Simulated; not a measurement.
# Co(0001) / 1 layer Ru(0001) / Co(0001): resistance against film thickness

How does the resistance across the layers grow with the film in Co(0001) / 1 layer Ru(0001) / Co(0001)?

Method: plane-wave DFT, PBE, PAW files, collinear spin; ballistic transport by layer matching (Landauer), zero bias; PAW set soft_1.

Report form: the programs' logs are mostly left out.

### Step 1. Starting point

The cell holds 10 atoms: 9 Co and 1 Ru. Cell: a = 2.505 Å, b = 2.505 Å, c = 20.899 Å, α = 90.0°, β = 90.0°, γ = 120.0°. It derives from Co and Ru. Regions: lead, 9 atoms (9 Co); films, 1 atom (1 Ru). The structure is stacked along c, and the current runs across the ab planes.

### Step 2. With 1 layer

The film is laid into the lead at the lead's in-plane lattice, and the cell closes on the lead's own image. The mesh across the current, 34×34, is finer than the density's, because channels open and close sharply across the zone. Energies from -1 to 1 eV in steps of 0.036 eV cover the slope of the Fermi function at 300 K, so the program can form a conductance.

input.yaml

```yaml
crystal:
  lattice:
    - [2.5054, 0.0, 0.0]
    - [-1.2527, 2.1697400466, 0.0]
    - [0.0, 0.0, 20.8989950149]
  atoms:
    - { symbol: Co, position: [0.3333333333, 0.6666666667, 0.048917424], spin: 2.0 }
    - { symbol: Co, position: [0.6666666667, 0.3333333333, 0.146752272], spin: 2.0 }
    - { symbol: Co, position: [0.3333333333, 0.6666666667, 0.2445871199], spin: 2.0 }
    - { symbol: Co, position: [0.6666666667, 0.3333333333, 0.3424219679], spin: 2.0 }
    - { symbol: Ru, position: [0.3333333333, 0.6666666667, 0.451082576] }
    - { symbol: Co, position: [0.6666666667, 0.3333333333, 0.5597431841], spin: 2.0 }
    - { symbol: Co, position: [0.3333333333, 0.6666666667, 0.6575780321], spin: 2.0 }
    - { symbol: Co, position: [0.6666666667, 0.3333333333, 0.7554128801], spin: 2.0 }
    - { symbol: Co, position: [0.3333333333, 0.6666666667, 0.853247728], spin: 2.0 }
    - { symbol: Co, position: [0.6666666667, 0.3333333333, 0.951082576], spin: 2.0 }
magnetization:
  spin_polarized: true
kpoints:
  mp_grid: { grid: [17, 17, 2] }
hamiltonian:
  xc: pbe
  pseudopotentials: { kind: paw, paw: { folder: soft_1 } }
scf:
  occupations: { method: fermi_dirac, width: 0.1 }
output:
  transmission: { leads: [[0, 2]], kmesh: [34, 34], e_range: [-1.0, 1.0], de: 0.036 }
  write_potential: true
  write_density: true
  volumetric_format: npy
  elf: true
```

Run with:

```bash
$ dft run input.yaml --threads 8 --pin off --max-ram 15360MiB --backend cpu --events-out ev --progress --plain --runs-dir out
```

It took 4 min on 8 threads of Intel Xeon at 2.70GHz, shared host; peak memory 1.7 GiB.

Numbers from this step:

```yaml
free_energy: -52013.5706 eV
energy_at_zero_smearing: -52013.3981 eV
fermi_energy: 18.81 eV
magnetization: 14.38 μB
absolute_magnetization: 16.07 μB
cell_area: 5.436 Å²
step_of_the_lead_s_potential: 17.2 meV
ballistic_conductance_of_the_lead: 1.34e15 S/m²
estimated_errors_of_the_lead_s_conductance: 0, 2.9, 0.1 % (band edges, k-mesh, distance from neutral)
lead_conductance_per_cell: 0.9383 G₀
conductance_of_the_junction: 9.81e14 S/m²
junction_conductance_per_cell: 0.6880 G₀
estimated_errors_of_the_junction_s_conductance: 0.1, 0.1, 3.4, 12.3, 0 % (energy step, band edges, k-mesh, leads' steps, distance from neutral)
area_resistance_that_the_stack_adds_contact_term_taken_off_spin_by_spin: 0.2685 fΩ m²
```

Per spin. Table of transmission, zone mean by energy, zero at the Fermi level:

| energy (eV) | T up | T down |
| --- | --- | --- |
| -1.000 | 0.856 | 0.624 |
| -0.964 | 0.907 | 0.641 |
| -0.892 | 0.813 | 0.591 |
| -0.820 | 0.682 | 0.550 |
| -0.712 | 0.598 | 0.623 |
| -0.640 | 0.486 | 0.730 |
| -0.532 | 0.325 | 0.954 |
| -0.424 | 0.353 | 0.954 |
| -0.352 | 0.359 | 0.942 |
| -0.244 | 0.373 | 0.915 |
| -0.136 | 0.398 | 0.993 |
| -0.064 | 0.404 | 0.979 |
| 0.008 | 0.402 | 0.972 |
| 0.044 | 0.388 | 1.01 |
| 0.116 | 0.373 | 0.948 |
| 0.224 | 0.374 | 0.902 |
| 0.332 | 0.430 | 0.885 |
| 0.404 | 0.448 | 0.776 |
| 0.512 | 0.495 | 0.820 |
| 0.620 | 0.488 | 0.843 |
| 0.692 | 0.504 | 0.915 |
| 0.800 | 0.533 | 1.00 |
| 0.872 | 0.514 | 1.14 |
| 0.980 | 0.567 | 1.21 |

Per spin. Table of open channels, zone mean by energy, zero at the Fermi level:

| energy (eV) | lead up | lead down |
| --- | --- | --- |
| -1.000 | 1.75 | 1.29 |
| -0.964 | 1.91 | 1.36 |
| -0.892 | 1.96 | 1.32 |
| -0.856 | 1.88 | 1.22 |
| -0.784 | 1.56 | 1.13 |
| -0.748 | 1.37 | 1.17 |
| -0.676 | 1.19 | 1.27 |
| -0.640 | 1.08 | 1.24 |
| -0.568 | 0.458 | 1.34 |
| -0.532 | 0.478 | 1.44 |
| -0.460 | 0.499 | 1.42 |
| -0.424 | 0.504 | 1.35 |
| -0.352 | 0.525 | 1.30 |
| -0.316 | 0.525 | 1.25 |
| -0.244 | 0.550 | 1.25 |
| -0.208 | 0.561 | 1.26 |
| -0.136 | 0.550 | 1.34 |
| -0.100 | 0.550 | 1.33 |
| -0.028 | 0.555 | 1.27 |
| 0.008 | 0.581 | 1.29 |
| 0.080 | 0.623 | 1.32 |
| 0.116 | 0.644 | 1.30 |
| 0.188 | 0.633 | 1.31 |
| 0.224 | 0.633 | 1.24 |
| 0.296 | 0.618 | 1.24 |
| 0.332 | 0.618 | 1.21 |
| 0.404 | 0.618 | 1.17 |
| 0.440 | 0.633 | 1.13 |
| 0.512 | 0.716 | 1.14 |
| 0.548 | 0.716 | 1.12 |
| 0.620 | 0.696 | 1.17 |
| 0.656 | 0.706 | 1.21 |
| 0.728 | 0.706 | 1.41 |
| 0.764 | 0.690 | 1.51 |
| 0.836 | 0.711 | 1.64 |
| 0.872 | 0.711 | 1.75 |
| 0.944 | 0.727 | 1.92 |
| 0.980 | 0.784 | 1.89 |

Transmission over k1 and k2. At 0.0080 eV from the Fermi level, spin up.

Ten even steps from '0' (0.000) to '9' (0.999), each cell a mean:
```
0002100000000001200000000000000000
0059866532123568965000000000000000
0029969999779999879600000000000000
0009989999999999989970000000000000
0006999999888889999998200000000000
0003899998877777889999820000000000
0002599887765444567889973100000000
0005899887543111124578899851000000
0008999887531000001246789999500000
0049999997631001000013578999985200
0029969998752001000001357899959900
0005789999865200100100146799998960
0000129999986531000000135789999910
0000000479988764311001245788999600
0000000013699887654333456788996300
0000000000149999887666677899996200
0000000000004999999888888999999400
0000000000000399999999899999999800
0000000000000018869999988999958900
0000000000000001899998633568999950
0000000000000000005200000000002500
0000000000000000000000000000000000
```
Columns: k1 (b1) from -0.5 to 0.471; rows upwards: k2 (b2) from -0.5 to 0.471.

Open channels over k1 and k2. At 0.0080 eV from the Fermi level, spin up.

Values, 12 rows by 16 columns, each cell a mean:
```
0.03 0.83 0.54 0.29 0.29 0.29 0.29 0.96 0.42 0.00 0.00 0.00 0.00 0.00 0.00 0.00
0.05 0.93 1.00 1.00 1.00 1.00 1.00 1.00 1.04 0.64 0.00 0.00 0.00 0.00 0.00 0.00
0.00 0.59 1.00 1.00 1.00 1.00 1.00 1.00 1.00 0.99 0.59 0.05 0.00 0.00 0.00 0.00
0.00 0.59 1.00 1.00 1.00 1.00 1.00 1.00 1.00 1.00 1.00 0.79 0.17 0.00 0.00 0.00
0.01 0.64 1.00 1.00 1.00 1.00 1.00 1.00 1.00 1.00 1.00 1.00 0.93 0.35 0.06 0.00
0.08 1.12 1.00 1.00 1.00 1.00 1.00 0.67 0.50 1.00 1.00 1.00 1.00 1.00 1.16 0.06
0.00 0.46 0.88 1.00 1.00 1.00 1.00 1.00 0.67 1.00 1.00 1.00 1.00 1.00 1.00 0.72
0.00 0.00 0.01 0.39 0.94 1.00 1.00 1.00 1.00 1.00 1.00 1.00 1.00 1.00 1.00 0.06
0.00 0.00 0.00 0.00 0.19 0.82 1.00 1.00 1.00 1.00 1.00 1.00 1.00 1.00 1.00 0.06
0.00 0.00 0.00 0.00 0.00 0.06 0.63 0.99 1.00 1.00 1.00 1.00 1.00 1.00 1.00 0.06
0.00 0.00 0.00 0.00 0.00 0.00 0.00 1.05 1.00 0.99 0.94 0.94 0.94 0.94 1.04 0.73
0.00 0.00 0.00 0.00 0.00 0.00 0.00 0.00 0.31 0.24 0.00 0.00 0.00 0.00 0.52 0.03
```
Columns: k1 (b1) from -0.5 to 0.471; rows upwards: k2 (b2) from -0.5 to 0.471.

Transmission over k1 and k2. At 0.0080 eV from the Fermi level, spin down.

Ten even steps from '0' (0.00) to '9' (2.44), each cell a mean:
```
7757133323323334497703222222222316
2588233323323332586513312222222232
3313333333444333334133222222222222
3333333333555433333333332222222222
3313333424100012423333313222222222
3323333435233333354333323332222222
3313365103577777754212543313222122
3333355003777777777641045323332332
2333334103777777777775204333333211
4523333413777777777777740433331729
9797333425577777777777773524333879
7928233334167777777777777234333354
2313233333214677777777777303333324
3333333333620257777777777300543333
3222223313354014667777777300563313
3222222233334432354555552423443323
3222222223313333424111100524333313
3222222222233333333433224433333333
3222222222223332333333555333333323
2321222222212324664333333323334655
4323222222222304596233313313331875
9912332222223315997423333333333329
```
Columns: k1 (b1) from -0.5 to 0.471; rows upwards: k2 (b2) from -0.5 to 0.471.

Spin density in the ca plane at fractional y = 0.667, with atoms of Co and Ru within 0.2 Å of it.

Ten even steps from '0' (0.0 e/Å³) to '9' (4.1 e/Å³), each cell a mean:
```
00000000000000000000000000000000000000000000
00000000000000000000000000000000000000000000
00000000000000000000000000000000000000000000
01210000000002200000000000000000000012100000
03940000000028610000000000000000000029500000
04940000000029710000000000000000000039500000
01210000000002200000000000000000000012100000
00000000000000000000000000000000000000000000
```
Columns run along c (16.0 Å, from fractional 0.01 to 0.78 of the cell), rows up along a (2.5 Å). Atoms in or near the plane, at fractional coordinates: Co at (0.05, 0.33), Co at (0.24, 0.33), Ru at (0.45, 0.33), Co at (0.66, 0.33).

Electrostatic potential energy in the ca plane at fractional y = 0.667, with atoms of Co and Ru within 0.2 Å of it. With pseudopotentials it is smooth inside the atoms' cores, unlike the true potential.

Ten even steps from '0' (-42 eV) to '9' (20 eV), each cell a mean:
```
99999986579999999965699998899985589999999865
99999986579999999965699998899985579999999865
97679997789986689987899964579987789976689977
73236999999842259999999610048999999742369999
52225999999722238999999500017999999622248999
52225999999722238999999500017999999622248999
73236999999842259999999610048999999742369999
97569998789975689987899863479997799975689987
```
Columns run along c (16.0 Å, from fractional 0.01 to 0.78 of the cell; values clipped at the 3rd and 97th percentile), rows up along a (2.5 Å). Atoms in or near the plane, at fractional coordinates: Co at (0.05, 0.33), Co at (0.24, 0.33), Ru at (0.45, 0.33), Co at (0.66, 0.33).

ELF in the ca plane at fractional y = 0.667, with atoms of Co and Ru within 0.2 Å of it. It is the smooth field of the valence electrons, not physical close to the nuclei.

Ten even steps from '0' (0.16) to '9' (0.69), each cell a mean:
```
21112101100211112001001222212001101211121001
21112101100211112001001222222001101211121001
00100100001101001100001135421100001101001000
03530121112024410211121368751211111025311211
16961132232049820222231487772232231159721322
16961133232049830232331487772232231159720332
03530121112024410210121368751210111025311210
00100100001101101100002135421100001001101000
```
Columns run along c (16.0 Å, from fractional 0.01 to 0.78 of the cell), rows up along a (2.5 Å). Atoms in or near the plane, at fractional coordinates: Co at (0.05, 0.33), Co at (0.24, 0.33), Ru at (0.45, 0.33), Co at (0.66, 0.33).

The lead's potential steps by 17 meV from period to period, small in itself. The program estimates the junction's conductance to 3.4 % from the k-mesh, 0 % from the leads' distance from neutral and 12 % from their steps.

By hand: 1/G − 1/G_lead = 1/0.9807 − 1/1.337 = 0.272 fΩ m² with G in 10¹⁵ S/m².

### Step 3. With 3 layers, k-mesh 17×17×1, film layers 3

The stack now holds 3 film layers; the k-mesh follows the cell, and the energies span -0.27 to 0.27 eV.

System of this step: Co(0001) / 3 layers Ru(0001) / Co(0001). The cell holds 12 atoms: 9 Co and 3 Ru. Its edges and angles: a = 2.505 Å, b = 2.505 Å, c = 25.893 Å, α = 90.0°, β = 90.0°, γ = 120.0°. It derives from Co and Ru. Regions: lead, 9 atoms (9 Co); films, 3 atoms (3 Ru). The structure is stacked along c, and the current runs across the ab planes.

input.yaml

```yaml
crystal:
  lattice:
    - [2.5054, 0.0, 0.0]
    - [-1.2527, 2.1697400466, 0.0]
    - [0.0, 0.0, 25.8932850448]
  atoms:
    - { symbol: Co, position: [0.3333333333, 0.6666666667, 0.0394822441], spin: 2.0 }
    - { symbol: Co, position: [0.6666666667, 0.3333333333, 0.1184467322], spin: 2.0 }
    - { symbol: Co, position: [0.3333333333, 0.6666666667, 0.1974112204], spin: 2.0 }
    - { symbol: Co, position: [0.6666666667, 0.3333333333, 0.2763757085], spin: 2.0 }
    - { symbol: Ru, position: [0.3333333333, 0.6666666667, 0.364077887] }
    - { symbol: Ru, position: [0.6666666667, 0.3333333333, 0.4605177559] }
    - { symbol: Ru, position: [0.3333333333, 0.6666666667, 0.5569576248] }
    - { symbol: Co, position: [0.6666666667, 0.3333333333, 0.6446598033], spin: 2.0 }
    - { symbol: Co, position: [0.3333333333, 0.6666666667, 0.7236242915], spin: 2.0 }
    - { symbol: Co, position: [0.6666666667, 0.3333333333, 0.8025887796], spin: 2.0 }
    - { symbol: Co, position: [0.3333333333, 0.6666666667, 0.8815532678], spin: 2.0 }
    - { symbol: Co, position: [0.6666666667, 0.3333333333, 0.9605177559], spin: 2.0 }
magnetization:
  spin_polarized: true
kpoints:
  mp_grid: { grid: [17, 17, 1] }
hamiltonian:
  xc: pbe
  pseudopotentials: { kind: paw, paw: { folder: soft_1 } }
scf:
  occupations: { method: fermi_dirac, width: 0.1 }
output:
  transmission:
    leads: [[0, 2]]
    kmesh: [34, 34]
    e_range: [-0.27, 0.27]
    de: 0.036
  write_potential: true
  write_density: true
  volumetric_format: npy
```

Wall time 2.4 min (8 threads); peak memory 1.6 GiB.

This step gave:

```yaml
free_energy: -63769.7521 eV
energy_at_zero_smearing: -63769.5422 eV
fermi_energy: 19.69 eV
magnetization: 14.55 μB
absolute_magnetization: 16.19 μB
step_of_the_lead_s_potential: 17.9 meV
estimated_errors_of_the_lead_s_conductance: 0, 2.9, 0.2 % (band edges, k-mesh, distance from neutral)
lead_conductance_per_cell: 0.9373 G₀
conductance_of_the_junction: 8.53e14 S/m²
junction_conductance_per_cell: 0.5986 G₀
estimated_errors_of_the_junction_s_conductance: 0.5, 0.2, 3.1, 14.9, 0 % (energy step, band edges, k-mesh, leads' steps, distance from neutral)
area_resistance_that_the_stack_adds_contact_term_taken_off_spin_by_spin: 0.4041 fΩ m²
```

Per spin. Transmission, zone mean against energy, zero at the Fermi level:

| energy (eV) | T up | T down |
| --- | --- | --- |
| -0.270 | 0.366 | 0.820 |
| -0.234 | 0.388 | 0.812 |
| -0.198 | 0.388 | 0.819 |
| -0.162 | 0.395 | 0.827 |
| -0.126 | 0.387 | 0.804 |
| -0.090 | 0.400 | 0.793 |
| -0.054 | 0.411 | 0.780 |
| -0.018 | 0.416 | 0.788 |
| 0.018 | 0.409 | 0.773 |
| 0.054 | 0.421 | 0.770 |
| 0.090 | 0.438 | 0.760 |
| 0.126 | 0.465 | 0.745 |
| 0.162 | 0.460 | 0.768 |
| 0.198 | 0.476 | 0.742 |
| 0.234 | 0.469 | 0.759 |
| 0.270 | 0.467 | 0.745 |

The conductance of the junction is 8.5e14 S/m², 13 % under the 9.8e14 S/m² of the last finished run. The estimate from the leads' steps, 15 %, is larger still.

### Step 4. With 5 layers, k-mesh 17×17×1, film layers 5

The stack now holds 5 film layers; the k-mesh follows the cell, and the energies span -0.27 to 0.27 eV.

System of this step: Co(0001) / 5 layers Ru(0001) / Co(0001). The cell holds 14 atoms: 9 Co and 5 Ru. Its edges and angles: a = 2.505 Å, b = 2.505 Å, c = 30.888 Å, α = 90.0°, β = 90.0°, γ = 120.0°. It derives from Co and Ru. Regions: lead, 9 atoms (9 Co); films, 5 atoms (5 Ru). The structure is stacked along c, and the current runs across the ab planes.

input.yaml, the sections that differ from step 3:

```yaml
crystal:
  lattice:
    - [2.5054, 0.0, 0.0]
    - [-1.2527, 2.1697400466, 0.0]
    - [0.0, 0.0, 30.8875750747]
  atoms:
    - { symbol: Co, position: [0.3333333333, 0.6666666667, 0.0330982603], spin: 2.0 }
    - { symbol: Co, position: [0.6666666667, 0.3333333333, 0.0992947809], spin: 2.0 }
    - { symbol: Co, position: [0.3333333333, 0.6666666667, 0.1654913015], spin: 2.0 }
    - { symbol: Co, position: [0.6666666667, 0.3333333333, 0.2316878221], spin: 2.0 }
    - { symbol: Ru, position: [0.3333333333, 0.6666666667, 0.3052092139] }
    - { symbol: Ru, position: [0.6666666667, 0.3333333333, 0.3860554768] }
    - { symbol: Ru, position: [0.3333333333, 0.6666666667, 0.4669017397] }
    - { symbol: Ru, position: [0.6666666667, 0.3333333333, 0.5477480026] }
    - { symbol: Ru, position: [0.3333333333, 0.6666666667, 0.6285942655] }
    - { symbol: Co, position: [0.6666666667, 0.3333333333, 0.7021156573], spin: 2.0 }
    - { symbol: Co, position: [0.3333333333, 0.6666666667, 0.7683121779], spin: 2.0 }
    - { symbol: Co, position: [0.6666666667, 0.3333333333, 0.8345086985], spin: 2.0 }
    - { symbol: Co, position: [0.3333333333, 0.6666666667, 0.9007052191], spin: 2.0 }
    - { symbol: Co, position: [0.6666666667, 0.3333333333, 0.9669017397], spin: 2.0 }
# magnetization, kpoints, hamiltonian, scf, output: as in step 3
```

The job ended after 2.7 min (8 threads; peak memory 2.1 GiB).

Numbers from this step:

| Property | Result |
| --- | --- |
| free energy | -75525.9237 eV |
| energy at zero smearing | -75525.6766 eV |
| Fermi energy | 20.29 eV |
| magnetization | 14.42 μB |
| absolute magnetization | 16.24 μB |
| step of the lead's potential | 18.1 meV |
| estimated errors of the lead's conductance | 0, 2.9, 0 % (band edges, k-mesh, distance from neutral) |
| lead conductance per cell | 0.9385 G₀ |
| conductance of the junction | 8.67e14 S/m² |
| junction conductance per cell | 0.6081 G₀ |
| estimated errors of the junction's conductance | 0.6, 0.7, 3.3, 10.6, 0 % (energy step, band edges, k-mesh, leads' steps, distance from neutral) |
| area resistance that the stack adds (contact term taken off, spin by spin) | 0.3762 fΩ m² |

Per spin. The transmission, zone mean by energy, zero at the Fermi level:

| energy (eV) | T up | T down |
| --- | --- | --- |
| -0.270 | 0.343 | 0.862 |
| -0.234 | 0.362 | 0.849 |
| -0.198 | 0.365 | 0.805 |
| -0.162 | 0.386 | 0.799 |
| -0.126 | 0.408 | 0.782 |
| -0.090 | 0.430 | 0.768 |
| -0.054 | 0.401 | 0.781 |
| -0.018 | 0.436 | 0.765 |
| 0.018 | 0.432 | 0.786 |
| 0.054 | 0.461 | 0.777 |
| 0.090 | 0.492 | 0.762 |
| 0.126 | 0.496 | 0.773 |
| 0.162 | 0.515 | 0.753 |
| 0.198 | 0.534 | 0.709 |
| 0.234 | 0.524 | 0.713 |
| 0.270 | 0.506 | 0.723 |

The conductance of the junction is 8.7e14 S/m², 1.6 % over the 8.5e14 S/m² of the last finished run, within the error estimates, leads' steps apart, of 3.1 and 3.3 %. The estimate from the leads' steps, 11 %, is larger still.

### Step 5. With 7 layers, k-mesh 17×17×1, film layers 7

The stack now holds 7 film layers; the k-mesh follows the cell, and the energies span -0.27 to 0.27 eV.

System of this step: Co(0001) / 7 layers Ru(0001) / Co(0001). The cell holds 16 atoms: 9 Co and 7 Ru. Cell: a = 2.505 Å, b = 2.505 Å, c = 35.882 Å, α = 90.0°, β = 90.0°, γ = 120.0°. It derives from Co and Ru. Regions: lead, 9 atoms (9 Co); films, 7 atoms (7 Ru). The structure is stacked along c, and the current runs across the ab planes.

input.yaml, the sections that differ from step 4:

```yaml
crystal:
  lattice:
    - [2.5054, 0.0, 0.0]
    - [-1.2527, 2.1697400466, 0.0]
    - [0.0, 0.0, 35.8818651046]
  atoms:
    - { symbol: Co, position: [0.3333333333, 0.6666666667, 0.0284914119], spin: 2.0 }
    - { symbol: Co, position: [0.6666666667, 0.3333333333, 0.0854742358], spin: 2.0 }
    - { symbol: Co, position: [0.3333333333, 0.6666666667, 0.1424570597], spin: 2.0 }
    - { symbol: Co, position: [0.6666666667, 0.3333333333, 0.1994398836], spin: 2.0 }
    - { symbol: Ru, position: [0.3333333333, 0.6666666667, 0.2627280516] }
    - { symbol: Ru, position: [0.6666666667, 0.3333333333, 0.3323215638] }
    - { symbol: Ru, position: [0.3333333333, 0.6666666667, 0.4019150759] }
    - { symbol: Ru, position: [0.6666666667, 0.3333333333, 0.4715085881] }
    - { symbol: Ru, position: [0.3333333333, 0.6666666667, 0.5411021002] }
    - { symbol: Ru, position: [0.6666666667, 0.3333333333, 0.6106956123] }
    - { symbol: Ru, position: [0.3333333333, 0.6666666667, 0.6802891245] }
    - { symbol: Co, position: [0.6666666667, 0.3333333333, 0.7435772925], spin: 2.0 }
    - { symbol: Co, position: [0.3333333333, 0.6666666667, 0.8005601164], spin: 2.0 }
    - { symbol: Co, position: [0.6666666667, 0.3333333333, 0.8575429403], spin: 2.0 }
    - { symbol: Co, position: [0.3333333333, 0.6666666667, 0.9145257642], spin: 2.0 }
    - { symbol: Co, position: [0.6666666667, 0.3333333333, 0.9715085881], spin: 2.0 }
# magnetization, kpoints, hamiltonian, scf, output: as in step 4
```

It took 3.7 min on 8 threads; peak memory 2.6 GiB; 21 min of CPU time.

Numbers from this step:

* free energy: -87282.0869 eV
* energy at zero smearing: -87281.7958 eV
* Fermi energy: 20.72 eV
* magnetization: 14.49 μB
* absolute magnetization: 16.22 μB
* step of the lead's potential: 19.6 meV
* lead conductance per cell: 0.9380 G₀
* conductance of the junction: 8.20e14 S/m²
* junction conductance per cell: 0.5751 G₀
* estimated errors of the junction's conductance: 0.1, 0.6, 3.1, 13.4, 0.1 % (energy step, band edges, k-mesh, leads' steps, distance from neutral)
* area resistance that the stack adds (contact term taken off, spin by spin): 0.4378 fΩ m²

Per spin. The transmission, zone mean by energy, zero at the Fermi level:

| energy (eV) | T up | T down |
| --- | --- | --- |
| -0.270 | 0.340 | 0.842 |
| -0.234 | 0.358 | 0.825 |
| -0.198 | 0.381 | 0.793 |
| -0.162 | 0.374 | 0.799 |
| -0.126 | 0.372 | 0.824 |
| -0.090 | 0.361 | 0.763 |
| -0.054 | 0.389 | 0.718 |
| -0.018 | 0.405 | 0.738 |
| 0.018 | 0.428 | 0.742 |
| 0.054 | 0.455 | 0.741 |
| 0.090 | 0.476 | 0.732 |
| 0.126 | 0.492 | 0.740 |
| 0.162 | 0.505 | 0.787 |
| 0.198 | 0.508 | 0.763 |
| 0.234 | 0.511 | 0.733 |
| 0.270 | 0.501 | 0.722 |

The conductance of the junction is 8.2e14 S/m², 5.4 % under the 8.7e14 S/m² of the last finished run, no more than the error estimates, leads' steps apart, of 3.3 and 3.1 % together. The estimate from the leads' steps, 13 %, is larger still.

(Part 1 of 2 ends here.)

[Logs are printed without paths, hosts, clocks, repeated set-up lines and the standing remarks that a program may print on its own settings, such as how far it seeks lower states.]

[Hosts, paths, dates, database ids (printed as entryN), source tags and the programs' standing remarks are cut or masked in the printed files.]
